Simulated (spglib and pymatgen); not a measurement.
## Sm2InAu2 in P4/mbm

Space group P4/mbm (No. 127); a = 8.029 Å, b = 8.029 Å, c = 3.803 Å, α = 90.00°, β = 90.00°, γ = 90.00°

```json
[
 {"atom": "Sm", "site": "4h", "symmetry": "m.2m", "x": "0.1729", "y": "0.3271", "z": "0.5000"},
 {"atom": "In", "site": "2a", "symmetry": "4/m..", "x": "0.0000", "y": "0.0000", "z": "0.0000"},
 {"atom": "Au", "site": "4g", "symmetry": "m.2m", "x": "0.3735", "y": "0.1265", "z": "0.0000"}
]
```

In the conventional cell, repeated periodically, the Au atom at (0.3735, 0.1265, 0.0000) of the first cell is replaced by Sc; no atom relaxes.

Task: What space group results, and how do the sites split?

Result: Orthorhombic, point group mm2 (order 4, from 16), Pearson symbol oS20. (No energy is implied.) Sites in one of the equivalent settings:

Space group Amm2 (No. 38); a = 3.803 Å, b = 11.355 Å, c = 11.355 Å, α = 90.00°, β = 90.00°, γ = 90.00°

| atom | site | symmetry | x | y | z |
|---|---|---|---|---|---|
| Sm | 4e | m.. | 0.5000 | 0.3271 | 0.5000 |
| Sm | 2b | mm2 | 0.5000 | 0.5000 | 0.8271 |
| Sm | 2b | mm2 | 0.5000 | 0.5000 | 0.1729 |
| In | 4d | m.. | 0.0000 | 0.2500 | 0.2500 |
| Au | 4d | m.. | 0.0000 | 0.3735 | 0.0000 |
| Sc | 2a | mm2 | 0.0000 | 0.0000 | 0.8735 |
| Au | 2a | mm2 | 0.0000 | 0.0000 | 0.1265 |

Coordinates from mp-1205925 of the Materials Project (computed, not measured). Analysis: spglib and pymatgen, 0.01 Å.
